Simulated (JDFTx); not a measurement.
SrHg2(1 0 -1 0) slab cut from bulk SrHg2 (space group P6/mmm, indices of the conventional cell, lattice of the Materials Project entry mp-11472, not re-optimised): 8 atoms in 8 planes, a 1x1 cell of 20.14 Å² (|a| = 4.016, |b| = 5.015 Å), 10.1 Å between the outermost planes, Hg outermost, slab composition Sr2Hg6, cell height 26.1 Å, 6×4×1 k mesh, Fermi smearing 0.01 Ha, no spin polarisation. Whether this polymorph is the ambient one wasn't checked.

Method: PBE, GBRV ultrasoft potentials, plane waves to 20/100 Ha, in JDFTx (a modified build). Vacuum. The outer atoms relax from bulk positions, keeping the cell's symmetry; the lattice is not PBE's own optimum in this code, and that strain can shift the moves by a few hundredths of an ångström. Input:

```
lattice \
  7.5899149042 0.0000000000 0.0000000000 \
  0.0000000000 9.4775816053 0.0000000000 \
  0.0000000000 0.0000000000 49.3218518527
coords-type Lattice
ion Hg 0.5000000000 0.2948138300 -0.1941491890 1
ion Hg 0.5000000000 0.7948138300 -0.1386779920 0
ion Hg 0.5000000000 0.7948138300 -0.0277355980 0
ion Hg 0.5000000000 0.2948138300 0.0277355980 0
ion Hg 0.5000000000 0.2948138300 0.1386779920 0
ion Hg 0.5000000000 0.7948138300 0.1941491890 1
ion Sr 0.0000000000 0.2948138300 -0.0832067950 0
ion Sr 0.0000000000 0.7948138300 0.0832067950 0
ion-species pseudo/hg_pbe_v1.upf
ion-species pseudo/sr_pbe_v1.upf
elec-cutoff 20 100
elec-ex-corr gga-PBE
coulomb-interaction Slab 001
coulomb-truncation-embed 0 0 0
kpoint-folding 6 4 1
elec-smearing Fermi 0.01
lcao-params 10
elec-n-bands 61
electronic-scf nIterations 100 energyDiffThreshold 1e-07
ionic-minimize nIterations 10 energyDiffThreshold 1e-5 knormThreshold 4e-4
dump-name vac.$VAR
dump End State Ecomponents EigStats BandEigs Forces ElecDensity IonicPositions Fillings Kpoints Dtot
```

**Question.** How far do the free atoms of the upper face move along the normal, and how much energy is released?

**Answer.** Hg (atom 6) 0.14 Å (positive: outward). The free energy falls by 0.030 eV per cell, 12 mJ/m².
